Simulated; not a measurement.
Mean bond length (Å) of eight compounds of closed-shell metals: PBE-D3(BJ) beside B3LYP-D3(BJ), computed with an electronic-structure code for isolated molecules in the bases named; differences from unrounded values. The eight are the first of their class met in an unordered collection, after screening for sound electronic states; none was chosen by its value. Each level has its own optimised geometry.

```
molecule                                                                                                                                             basis  B3LYP-D3(BJ)
------------------------------------------------------------------------------------------------------------------------------------------------  --------  ------------
Zn(SeH)(GeH3) (GeH₄SeZn), SMILES [GeH3][Zn][SeH]                                                                                                  def2-SVP         1.808
Al(AsH2)(F)(OMe) (CH₅AlAsFO), SMILES C[O][Al]([F])[AsH2]                                                                                          def2-SVP         1.505
Ga(H)2(Et) (C2H7Ga), SMILES [CH2]([GaH2])C                                                                                                        def2-SVP         1.356
Al2(mu-H)2(F)4 (Al2F4H2), SMILES [F][AlH][F].[F][AlH][F] (of the two monomers; the molecule is their bridged dimer), neutral, multiplicity 1      def2-SVP         1.784
CH5FGaNO, SMILES [Ga]([NH2])([O]C)[F]                                                                                                             def2-SVP         1.343
Al(Me)2(OH)(OH2) (C2H9AlO2), SMILES O.[Al]([OH])([CH3])[CH3] (of its parts, which are bonded in the computed structure), neutral, multiplicity 1  def2-SVP         1.330
C2H7AlClN, SMILES C[N](C)[AlH][Cl]                                                                                                                def2-SVP         1.364
C2H7NZn, SMILES C[CH2][Zn][NH2]                                                                                                                   def2-SVP         1.289
```

Question: Estimate the PBE-D3(BJ) values and say how PBE-D3(BJ) differs from B3LYP-D3(BJ) over the set. (The exact figures need the calculation; the answer reports its results.)

Answer: 
```
molecule                                                                                                                                          PBE-D3(BJ)  difference
------------------------------------------------------------------------------------------------------------------------------------------------  ----------  ----------
Zn(SeH)(GeH3) (GeH₄SeZn), SMILES [GeH3][Zn][SeH]                                                                                                       1.810       0.002
Al(AsH2)(F)(OMe) (CH₅AlAsFO), SMILES C[O][Al]([F])[AsH2]                                                                                               1.515       0.010
Ga(H)2(Et) (C2H7Ga), SMILES [CH2]([GaH2])C                                                                                                             1.362       0.006
Al2(mu-H)2(F)4 (Al2F4H2), SMILES [F][AlH][F].[F][AlH][F] (of the two monomers; the molecule is their bridged dimer), neutral, multiplicity 1           1.799       0.014
CH5FGaNO, SMILES [Ga]([NH2])([O]C)[F]                                                                                                                  1.354       0.011
Al(Me)2(OH)(OH2) (C2H9AlO2), SMILES O.[Al]([OH])([CH3])[CH3] (of its parts, which are bonded in the computed structure), neutral, multiplicity 1       1.340       0.010
C2H7AlClN, SMILES C[N](C)[AlH][Cl]                                                                                                                     1.371       0.008
C2H7NZn, SMILES C[CH2][Zn][NH2]                                                                                                                        1.294       0.005
```
PBE-D3(BJ) lies below B3LYP-D3(BJ) in 0 and above it in 8 of the eight; the mean signed difference is 0.008 and the largest 0.014 Å.
